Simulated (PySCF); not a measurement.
Gas-phase reaction: 2 GaCl2 + 2 ICl = 2 GaI + 3 Cl2

Energies from PySCF, thermal terms from the rigid-rotor harmonic-oscillator model, ideal gas at 1 bar. † marks an energy on the PBE0/def2-TZVP geometry and frequencies. MP2 and CCSD(T) freeze the core. Open shells (unrestricted): GaCl2 (multiplicity 2); the rest are closed-shell singlets. I: scalar-relativistic def2 core potential, no spin-orbit coupling. Ga: all electrons, no relativistic terms. GaCl2: computed as isolated molecules; such fragments, hydroxides, amides, oligomers or adducts are transient or little studied in the gas. MP2 isn't extrapolated to the basis-set limit. CCSD(T) isn't extrapolated to the basis-set limit.

```csv
level,"ΔH°(298 K), kJ"
BLYP/def2-TZVP†,300
CCSD(T)/def2-TZVPP†,368
HF/def2-TZVP†,448
M06-2X/def2-TZVP†,384
MP2/def2-TZVPP†,397
PBE/def2-TZVP†,___
PBE0/def2-SVP†,___
LDA/def2-TZVP†,344
ωB97M-V/def2-TZVP†,___
ωB97X-V/def2-TZVP†,___
```

Q: Some entries are withheld; supply them.

A: 
- PBE/def2-TZVP†, ΔH°(298 K), kJ: 327
- PBE0/def2-SVP†, ΔH°(298 K), kJ: 398
- ωB97M-V/def2-TZVP†, ΔH°(298 K), kJ: 350
- ωB97X-V/def2-TZVP†, ΔH°(298 K), kJ: 372
